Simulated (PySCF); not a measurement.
Ligand exchange on a metal centre used in film growth or etching (Ti Br-H). All species are isolated molecules in the gas phase.

Computed with B3LYP-D3(BJ)/def2-TZVP // TPSS-D3(BJ)/def2-SVP in PySCF. All candidates: neutral, multiplicity 1. B3LYP has the VWN-RPA correlation part, as in Gaussian. 

```
Property         Result
-------------  --------
HOMO           -8.50 eV
LUMO           -3.98 eV
HOMO–LUMO gap   4.52 eV
```

Which member has these values?
A. [Ti(Br)4]
B. [Ti(Br)2(H)2]
C. [Ti(H)4]
D. [Ti(Br)3(H)]

A, [Ti(Br)4]. The others give [Ti(H)4]: -8.64 eV, -3.23 eV, 5.40 eV; [Ti(Br)3(H)]: -8.56 eV, -3.76 eV, 4.80 eV; [Ti(Br)2(H)2]: -8.83 eV, -3.67 eV, 5.15 eV
